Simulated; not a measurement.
# Bands, cutoff and cost in G0W0 for KSrCeSbO6 (F-43m)

How do accuracy and time trade against each other in G0W0 on KSrCeSbO6 (F-43m)?

Main program and level: unnamed code; G0W0 on PBE, plane waves, PAW; PAW set soft_1.

Report form: the programs' logs are mostly left out.

In doubt: one-shot GW on d or f shells is unsure (steps 2, 3, 4, 5, 6, 7), so the values of those runs are not to be relied on.

### Step 1. Set-up

It takes space group F-43m (No. 216, cubic). Conventional cell: a = 8.464 Å, b = 8.464 Å, c = 8.464 Å, α = 90.00°, β = 90.00°, γ = 90.00°. Nearest to K lie 12 O at 2.99 Å. Sr has 12 O at 2.99 Å nearest. Nearest to Ce lie 6 O at 2.22 Å. Sb has 6 O at 2.01 Å nearest. Nearest to O lie 1 Sb at 2.01 Å and 1 Ce at 2.22 Å and 2 Sr at 2.99 Å and 2 K at 2.99 Å. Farther neighbours and most contacts between anions are not listed.

The cell and positions are those that the Materials Project relaxed with its own functionals (PBE, PBE+U or r2SCAN), kept fixed. Spin-orbit coupling is left out unless a step names it.

### Step 2. 136 empty bands, screening to 54 eV

Now the one-shot GW correction: screening in the RPA, then the self-energy of the levels asked for. This step takes PAW set soft_1 files.

Contents of input.yaml:

```yaml
crystal:
  lattice:
    - [0.0, 4.23216437, 4.23216437]
    - [4.23216437, 0.0, 4.23216437]
    - [4.23216437, 4.23216437, 0.0]
  atoms:
    - { symbol: K, position: [0.75, 0.75, 0.75] }
    - { symbol: Sr, position: [0.25, 0.25, 0.25] }
    - { symbol: Ce, position: [0.0, 0.0, 0.0] }
    - { symbol: Sb, position: [0.5, 0.5, 0.5] }
    - { symbol: O, position: [0.73740685, 0.26259315, 0.26259315] }
    - { symbol: O, position: [0.26259315, 0.73740685, 0.73740685] }
    - { symbol: O, position: [0.73740685, 0.73740685, 0.26259315] }
    - { symbol: O, position: [0.26259315, 0.26259315, 0.73740685] }
    - { symbol: O, position: [0.26259315, 0.73740685, 0.26259315] }
    - { symbol: O, position: [0.73740685, 0.26259315, 0.73740685] }
kpoints:
  mp_grid: { grid: [4, 4, 4] }
hamiltonian:
  xc: pbe
  pseudopotentials: { kind: paw, paw: { folder: soft_1 } }
scf:
  occupations: { method: fixed }
gw:
  n_empty_bands: 136
  ecut_chi: 54
  qp_bands: [v3, c3]
  qp_kpoints: band_edges
  screening: { model: contour_deformation }
```

On the command line:

```console
> dft run input.yaml --threads 2 --pin off --max-ram 92160MiB --backend cuda --events-out ev --progress --plain --runs-dir out --devices 1 --max-vram 13GiB
```

It took 12 s on 1 × NVIDIA H100 80GB HBM3 (shared by 6 runs) with 2 threads of AMD EPYC 7R13 (Zen 3), shared host; peak memory 1.2 GiB; 15 s of CPU time.

This step gave:

```yaml
bands_summed: 177
rpa_eps_infinity_on_this_mesh_eigenvalues: 4.573, 4.573, 4.573
plane_waves_in_the_screening_matrix: 137
q_points_in_the_mesh: 64
g0w0_gap_on_the_mesh: 4.821 eV
k_of_the_valence_top: 0, 0, 0
k_of_the_conduction_bottom: 0, 0, 0
starting_gap_on_the_mesh: 1.923 eV
z_at_the_valence_top: 0.7237
z_at_the_conduction_bottom: 0.5871
least_direct_g0w0_gap_on_the_computed_points: 4.821 eV
```

The gap on the mesh goes from 1.92 eV to 4.82 eV, a correction of +2.90 eV. The program marks an edge row as in doubt. Between the two edge states, bare exchange in place of the xc potential would open the gap by 20.28 eV, and correlation takes back 17.38 eV.

### Step 3. 386 empty bands, screening to 108 eV

Another rung: the empty bands reach about as high as the screening cutoff, so the two stay in balance.

input.yaml: that of step 2 with these lines changed.

```diff
@@ -24,4 +24,4 @@
 gw:
-  n_empty_bands: 136
-  ecut_chi: 54
+  n_empty_bands: 386
+  ecut_chi: 108
   qp_bands: [v3, c3]
```

It took 32 s on 1 × NVIDIA H100 80GB HBM3 (shared by 6 runs) with 2 threads; peak memory 1.6 GiB.

Numbers from this step:

- bands summed: 427
- RPA ε∞ on this mesh (eigenvalues): 4.541, 4.541, 4.541
- plane waves in the screening matrix: 387
- q-points in the mesh: 64
- G0W0 gap on the mesh: 4.536 eV
- k of the valence top: 0, 0, 0
- k of the conduction bottom: 0, 0, 0
- starting gap on the mesh: 1.923 eV
- Z at the valence top: 0.7163
- Z at the conduction bottom: 0.5727
- least direct G0W0 gap on the computed points: 4.536 eV

Against the run with 4×4×4 mesh, 136 empty bands, screening to 54 eV, PAW set soft_1 files, the gap moves by −0.29 eV.

### Step 4. 831 empty bands, screening to 180 eV

input.yaml: that of step 3 with these lines changed.

```diff
@@ -24,4 +24,4 @@
 gw:
-  n_empty_bands: 386
-  ecut_chi: 108
+  n_empty_bands: 831
+  ecut_chi: 180.0
   qp_bands: [v3, c3]
```

Elapsed: 86 s, on 1 × NVIDIA H100 80GB HBM3 (shared by 6 runs) with 2 threads; peak memory 2.6 GiB; 2.3 min of CPU time.

Numbers from this step:

- bands summed: 872
- RPA ε∞ on this mesh (eigenvalues): 4.517, 4.517, 4.517
- plane waves in the screening matrix: 869
- G0W0 gap on the mesh: 4.454 eV
- k of the valence top: 0, 0, 0
- k of the conduction bottom: 0, 0, 0
- starting gap on the mesh: 1.923 eV
- least direct G0W0 gap on the computed points: 4.454 eV

Against the run with 4×4×4 mesh, 386 empty bands, screening to 108 eV, PAW set soft_1 files, the gap moves by −0.08 eV.

### Step 5. Changing the k mesh: 2×2×2 mesh, 386 empty bands, screening to 108 eV, PAW set soft_1 files

Only the mesh changes. It samples the long-range screening, which converges on its own terms. Bands and cutoff differ from the step before, so it is read against an earlier run that matches them.

input.yaml: that of step 4 with these lines changed.

```diff
@@ -17,3 +17,3 @@
 kpoints:
-  mp_grid: { grid: [4, 4, 4] }
+  mp_grid: { grid: [2, 2, 2] }
 hamiltonian:
@@ -24,4 +24,4 @@
 gw:
-  n_empty_bands: 831
-  ecut_chi: 180.0
+  n_empty_bands: 386
+  ecut_chi: 108
   qp_bands: [v3, c3]
```

Elapsed: 11 s, on 1 × NVIDIA H100 80GB HBM3 (shared by 6 runs) with 2 threads; peak memory 1.3 GiB; 8.8 s of CPU time.

Numbers from this step:

```yaml
bands_summed: 427
rpa_eps_infinity_on_this_mesh_eigenvalues: 4.579, 4.579, 4.579
plane_waves_in_the_screening_matrix: 387
g0w0_gap_on_the_mesh: 4.619 eV
k_of_the_valence_top: 0, 0, 0
k_of_the_conduction_bottom: 0, 0, 0
starting_gap_on_the_mesh: 1.972 eV
least_direct_g0w0_gap_on_the_computed_points: 4.619 eV
```

Against the run with 4×4×4 mesh, 386 empty bands, screening to 108 eV, PAW set soft_1 files, the gap moves by +0.08 eV, while the start moved by +0.05 eV.

### Step 6. Changing the frequency model: 4×4×4 mesh, 831 empty bands, screening to 180 eV, plasmon pole, PAW set soft_1 files

A plasmon pole stands in for the full frequency dependence of the screening; this run shows what that costs in accuracy. Bands and cutoff differ from the step before, so it is read against an earlier run that matches them.

input.yaml: that of step 5 with these lines changed.

```diff
@@ -17,3 +17,3 @@
 kpoints:
-  mp_grid: { grid: [2, 2, 2] }
+  mp_grid: { grid: [4, 4, 4] }
 hamiltonian:
@@ -24,6 +24,6 @@
 gw:
-  n_empty_bands: 386
-  ecut_chi: 108
+  n_empty_bands: 831
+  ecut_chi: 180.0
   qp_bands: [v3, c3]
   qp_kpoints: band_edges
-  screening: { model: contour_deformation }
+  screening: { model: godby_needs }
```

The job ended after 77 s (1 × NVIDIA H100 80GB HBM3 (shared by 6 runs) with 2 threads; peak memory 5.7 GiB; 2.2 min of CPU time).

This step gave:

| Item | Value |
| --- | --- |
| bands summed | 872 |
| plasmon-pole fit frequency | 27.31 eV |
| RPA ε∞ on this mesh (eigenvalues) | 4.517, 4.517, 4.517 |
| plane waves in the screening matrix | 869 |
| G0W0 gap on the mesh | 5.103 eV |
| k of the valence top | 0, 0, 0 |
| k of the conduction bottom | 0, 0, 0 |
| starting gap on the mesh | 1.923 eV |
| least direct G0W0 gap on the computed points | 5.103 eV |

Against the run with 4×4×4 mesh, 831 empty bands, screening to 180 eV, PAW set soft_1 files, the gap moves by +0.65 eV.

### Step 7. Changing the files and raising the bands: 4×4×4 mesh, 1232 empty bands, screening to 234 eV, hard PAW files

Other atomic data (hard PAW) test the pseudisation: the cutoff goes from 420 to 930 eV and the valence electrons from 82 to 88, which opens shells that were frozen. Bands and screening cutoff change too, so the step is no clean test of the files.

This step: G0W0 on PBE, plane waves, PAW.

input.yaml: that of step 6 with these lines changed.

```diff
@@ -20,3 +20,3 @@
   xc: pbe
-  pseudopotentials: { kind: paw, paw: { folder: soft_1 } }
+  pseudopotentials: { kind: paw, source: dft }
 scf:
@@ -24,6 +24,6 @@
 gw:
-  n_empty_bands: 831
-  ecut_chi: 180.0
+  n_empty_bands: 1232
+  ecut_chi: 234.0
   qp_bands: [v3, c3]
   qp_kpoints: band_edges
-  screening: { model: godby_needs }
+  screening: { model: contour_deformation }
```

Wall time 2.3 min (1 × NVIDIA H100 80GB HBM3 (shared by 6 runs) with 2 threads); peak memory 5.6 GiB.

Numbers from this step:

```yaml
bands_summed: 1276
rpa_eps_infinity_on_this_mesh_eigenvalues: 4.502, 4.502, 4.502
plane_waves_in_the_screening_matrix: 1243
g0w0_gap_on_the_mesh: 4.617 eV
k_of_the_valence_top: 0, 0, 0
k_of_the_conduction_bottom: 0, 0, 0
starting_gap_on_the_mesh: 1.929 eV
least_direct_g0w0_gap_on_the_computed_points: 4.617 eV
```

Against the run with 4×4×4 mesh, 831 empty bands, screening to 180 eV, PAW set soft_1 files, the gap moves by +0.16 eV.

### Step 8. Side by side

Times are wall times on 1 × NVIDIA H100 80GB HBM3 (shared by 6 runs) with 2 threads of AMD EPYC 7R13 (Zen 3), shared host, good to a factor of about two.

```tsv
mesh	files	frequency	bands summed	cutoff (eV)	start (eV)	G0W0 (eV)	time	host memory (GiB)
4×4×4	PAW set soft_1	contour deformation	177	54	1.923	4.821	12 s	1.2
4×4×4	PAW set soft_1	contour deformation	427	108	1.923	4.536	32 s	1.6
4×4×4	PAW set soft_1	contour deformation	872	180	1.923	4.454	86 s	2.6
2×2×2	PAW set soft_1	contour deformation	427	108	1.972	4.619	11 s	1.3
4×4×4	PAW set soft_1	plasmon pole	872	180	1.923	5.103	77 s	5.7
4×4×4	hard PAW	contour deformation	1276	234	1.929	4.617	2.3 min	5.6
```

The parts of the quasiparticle energy at the two band edges (eV; QP = start + Σx + Σc − Vxc):

```tsv
run	edge	start	Σx	Σc	Vxc	Z	QP
177 bands	valence top	7.87	-25.97	5.13	-20.63	0.72	7.65
177 bands	conduction bottom	9.79	-22.54	-12.25	-37.48	0.59	12.47
427 bands	valence top	7.87	-25.97	4.90	-20.63	0.72	7.43
427 bands	conduction bottom	9.79	-22.54	-12.76	-37.48	0.57	11.96
872 bands	valence top	7.87	-25.97	4.68	-20.63	0.71	7.20
872 bands	conduction bottom	9.79	-22.54	-13.07	-37.48	0.57	11.66
```

### Step 9. Outcome

```
177 bands, 54 eV  : 4.821 eV
427 bands, 108 eV : 4.536 eV
872 bands, 180 eV : 4.454 eV
mesh and start    : 4×4×4, PBE
```

From 177 to 872 bands the gap moves by −0.37 eV while the time grows 7.0-fold. Σc changes by −0.45 eV at the valence top and −0.82 eV at the conduction bottom, so both edges matter. On the 2×2×2 mesh in place of 4×4×4 the gap differs by +0.08 eV, of which +0.05 eV is already in the start. The plasmon-pole model gives +0.65 eV against contour deformation, 26 % of the correction. With hard PAW files and 1276 bands the gap is 4.62 eV. Empty 4f levels lie among the conduction bands. Their place in the start is unsure; it enters the screening, and the edge itself where they lie low. The runs have no spin polarisation. For a closed low-spin shell that is the natural state; where a d or f shell is open it is a constraint, and the gap is then not the crystal's own. The compound holds f electrons or empty f levels, where one-shot G0W0 is unsure. The many-body steps are scalar-relativistic: spin-orbit coupling is not in them. The program marks a band-edge row as in doubt, so the gap is less sure than its digits.

[Paths, hosts, dates, memory and timing lines, banners, echoed tables and standing remarks are left out of the program output.]

[Logs are printed without paths, hosts, clocks, repeated set-up lines and the standing remarks that a program may print on its own settings, such as how far it seeks lower states.]

[Runs of the session that timed out or met a known fault of the program may be left out.]

[Cells called generated may have been cut or substituted from an entry of the Crystallography Open Database or the Materials Project.]

[Hosts, paths, dates, database ids (printed as entryN), source tags and the programs' standing remarks are cut or masked in the printed files.]
